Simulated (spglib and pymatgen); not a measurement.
## V$_{2}$O$_{5}$ in Pnma

Space group Pnma (No. 62); a = 9.9843 Å, b = 3.5724 Å, c = 9.9715 Å, α = β = γ = 90.00°

```
atom  site  symmetry       x       y       z
----  ----  --------  ------  ------  ------
V       4c       .m.  0.1252  0.7500  0.0154
V       4c       .m.  0.0704  0.2500  0.6048
O       4c       .m.  0.0039  0.7500  0.2534
O       4c       .m.  0.4366  0.2500  0.0433
O       4c       .m.  0.0709  0.2500  0.0355
O       4c       .m.  0.2902  0.2500  0.3801
O       4c       .m.  0.2441  0.2500  0.6398
```

### Question
How many optical modes are there at Γ, of which symmetry, and which show in IR and Raman spectra?

### Answer
Point group mmm, 28 atoms in the primitive cell, 84 modes. Γ = 14Ag + 7B1g + 14B2g + 7B3g + 7Au + 14B1u + 7B2u + 14B3u. Acoustic: B1u + B2u + B3u. IR active: 13B1u + 6B2u + 13B3u. Raman active: 14Ag + 7B1g + 14B2g + 7B3g. Silent: 7Au. (Labels as in phonopy's character tables, standard setting.)

### Question
State what symmetry allows for the dielectric, piezoelectric and elastic tensors.

### Answer
```
Property                                                                                Value
------------------------  -------------------------------------------------------------------
Point group                                                                               mmm
Centre of inversion                                                                       yes
Chiral (Sohncke) group                                                                     no
Spontaneous polarisation                                                            forbidden
Dielectric tensor                                       3 independent; non-zero ε11, ε22, ε33
Piezoelectric tensor                                                                 all zero
Elastic tensor            9 independent; non-zero C11, C12, C13, C22, C23, C33, C44, C55, C66
```

(Cartesian frame: a along x, b in the xy plane; Voigt indices.)

The structure is the DFT-relaxed one (GGA, GGA+U or r2SCAN) of Materials Project entry mp-25288. By spglib and pymatgen, symprec 0.01 Å.
